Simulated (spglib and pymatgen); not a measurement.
# HoCd in Pm-3m

Space group Pm-3m (No. 221); a = 3.705 Å, b = 3.705 Å, c = 3.705 Å, α = 90.00°, β = 90.00°, γ = 90.00°

```json
[
 {"atom": "Ho", "site": "1b", "symmetry": "m-3m", "x": "0.5000", "y": "0.5000", "z": "0.5000"},
 {"atom": "Cd", "site": "1a", "symmetry": "m-3m", "x": "0.0000", "y": "0.0000", "z": "0.0000"}
]
```

In a 2×2×2 supercell of the conventional cell, repeated periodically, the Ho atom at (0.5000, 0.5000, 0.5000) of the first cell is replaced by Sc; no atom relaxes.

Q: What space group results, and how do the sites split?

A: Cubic, point group m-3m (order 48, from 48), Pearson symbol cP16. Geometry alone; nothing is said of energy. Sites in one of the equivalent settings:

Space group Pm-3m (No. 221); a = 7.410 Å, b = 7.410 Å, c = 7.410 Å, α = 90.00°, β = 90.00°, γ = 90.00°

```tsv
atom	site	symmetry	x	y	z
Sc	1a	m-3m	0.0000	0.0000	0.0000
Ho	3d	4/mm.m	0.0000	0.0000	0.5000
Ho	3c	4/mm.m	0.0000	0.5000	0.5000
Ho	1b	m-3m	0.5000	0.5000	0.5000
Cd	8g	.3m	0.2500	0.2500	0.2500
```

Coordinates from mp-170 of the Materials Project (computed, not measured). By spglib and pymatgen, symprec 0.01 Å.
